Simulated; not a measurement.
C$_{3}$H$_{7}$Ga (SMILES C=[CH][GaH][CH3]), singlet, geometry from GFN2-xTB (such geometries of metal compounds can be far from the true shape); PBE/def2-TZVPP run with an electronic-structure code.

Input for the program:
Input for the program:
```yaml
crystal:
  periodic: [false, false, false]
  atoms:
    - {symbol: Ga, position_ang: [-0.20396229, 0.23671307, 0.29349438]}
    - {symbol: H, position_ang: [-1.68290708, -0.13068210, 0.76776003]}
    - {symbol: C, position_ang: [0.76563752, 1.84664290, 1.06839048]}
    - {symbol: H, position_ang: [0.85340434, 1.77495736, 2.15698472]}
    - {symbol: H, position_ang: [0.23480439, 2.77788919, 0.84729770]}
    - {symbol: H, position_ang: [1.77580652, 1.92844417, 0.65310184]}
    - {symbol: C, position_ang: [0.45859359, -1.07507034, -1.09105674]}
    - {symbol: C, position_ang: [-0.36352480, -2.05803925, -1.44386250]}
    - {symbol: H, position_ang: [1.44329854, -1.01562119, -1.55528002]}
    - {symbol: H, position_ang: [-0.11641624, -2.81795741, -2.17499202]}
    - {symbol: H, position_ang: [-1.34939744, -2.13633490, -0.99402564]}
basis:
  gaussian:
    orbitals: def2-TZVPP
hamiltonian:
  xc: pbe
```

Task: What does the program print? Leave out banner, timings and long lists.

Result: 
```
Functional definition: PBE
1321 factors; their error is unknown
mean field evaluation 1: about -55571.3529 eV, gradient 9.5e1 eV
mean field evaluation 2: about -55516.0111 eV, gradient 1.6e2 eV
mean field evaluation 4: about -55590.0202 eV, gradient 1.9e1 eV
mean field evaluation 8: about -55590.8924 eV, gradient 2.0e-1 eV
mean field evaluation 16: about -55590.8641 eV, gradient 1.5e-4 eV
mean field -55590.86413824 eV, -2042.9265762392 hartree, gradient 6.0e-5 eV, S^2 0.000000; 0 other end points of the search recorded, 0 dependent functions left out
reference -55590.86418509 eV, -2042.9265779609 hartree; 28, 28 occupied and 211, 211 virtual orbitals, 1321 factors
Total energy: -55590.86418509 eV, -2042.9265779609 hartree
```
